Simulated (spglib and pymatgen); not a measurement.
AlH2PbO2F3 in P-1

```cif
data_H4Al2F6O4Pb2
_chemical_formula_sum 'Al2 H4 Pb2 O4 F6'
_space_group_name_H-M_alt 'P-1'
_space_group_IT_number 2
_space_group_name_Hall '-P 1'
_cell_length_a 5.08162
_cell_length_b 6.39659
_cell_length_c 6.92344
_cell_angle_alpha 74.522
_cell_angle_beta 89.611
_cell_angle_gamma 72.382
loop_
_atom_site_label
_atom_site_type_symbol
_atom_site_symmetry_multiplicity
_atom_site_Wyckoff_symbol
_atom_site_fract_x
_atom_site_fract_y
_atom_site_fract_z
_atom_site_occupancy
Al1 Al 2 i 0.83820 0.18530 0.32600 1
H1 H 2 i 0.26610 0.18570 0.52310 1
H2 H 2 i 0.26840 0.14420 0.13790 1
Pb1 Pb 2 i 0.20440 0.68900 0.19340 1
O1 O 2 i 0.09920 0.13620 0.54730 1
O2 O 2 i 0.09560 0.10310 0.13700 1
F1 F 2 i 0.57120 0.20600 0.13690 1
F2 F 2 i 0.55530 0.26020 0.48860 1
F3 F 2 i 0.18800 0.51440 0.77150 1
```

Problem. How many optical modes are there at Γ, of which symmetry, and which show in IR and Raman spectra?

Solution. Point group -1, 18 atoms in the primitive cell, 54 modes. Γ = 27Ag + 27Au. Acoustic: 3Au. IR active: 24Au. Raman active: 27Ag. Silent: none. (Labels as in phonopy's character tables, standard setting.)

Coordinates from mp-643387 of the Materials Project (computed, not measured). Analysis: spglib and pymatgen, 0.01 Å.
